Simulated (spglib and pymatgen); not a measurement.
Simulated powder pattern, Cu Kα, λ = 1.54184 Å (kinematic, ideal powder, no thermal factors, no anomalous dispersion; the 14 strongest lines at most, above 1 %, up to 2θ = 90°):

```json
[
 {"2θ (°)": "9.25", "I/Imax (%)": "100"},
 {"2θ (°)": "16.07", "I/Imax (%)": "27"},
 {"2θ (°)": "18.57", "I/Imax (%)": "62"},
 {"2θ (°)": "24.65", "I/Imax (%)": "22"},
 {"2θ (°)": "29.31", "I/Imax (%)": "95"},
 {"2θ (°)": "32.46", "I/Imax (%)": "17"},
 {"2θ (°)": "33.60", "I/Imax (%)": "32"},
 {"2θ (°)": "33.82", "I/Imax (%)": "22"},
 {"2θ (°)": "36.20", "I/Imax (%)": "43"},
 {"2θ (°)": "40.99", "I/Imax (%)": "38"},
 {"2θ (°)": "49.57", "I/Imax (%)": "23"},
 {"2θ (°)": "58.63", "I/Imax (%)": "25"},
 {"2θ (°)": "69.83", "I/Imax (%)": "16"},
 {"2θ (°)": "73.37", "I/Imax (%)": "21"}
]
```

Problem. Which structure gives this pattern?
A. CuI, P-3m1 (No. 164), a = b = 4.1286 Å, c = 7.4781 Å, α = β = 90.00°, γ = 120.00°
B. PbI2, P6₃mc (No. 186), a = b = 4.6178 Å, c = 14.5512 Å, α = β = 90.00°, γ = 120.00°
C. PbI2, P-3m1 (No. 164), a = b = 4.6127 Å, c = 7.2570 Å, α = β = 90.00°, γ = 120.00°
D. ErI3, P6₃/mmc (No. 194), a = b = 11.0340 Å, c = 3.9565 Å, α = β = 90.00°, γ = 120.00°

Solution. D, ErI3, P6₃/mmc (No. 194), a = b = 11.0340 Å, c = 3.9565 Å, α = β = 90.00°, γ = 120.00°

Other candidates: PbI2, DFT-relaxed, Materials Project mp-567503; PbI2, DFT-relaxed, Materials Project mp-22893; CuI, DFT-relaxed, Materials Project mp-570081.

Coordinates from mp-866003 of the Materials Project (computed, not measured). By spglib and pymatgen, symprec 0.01 Å.
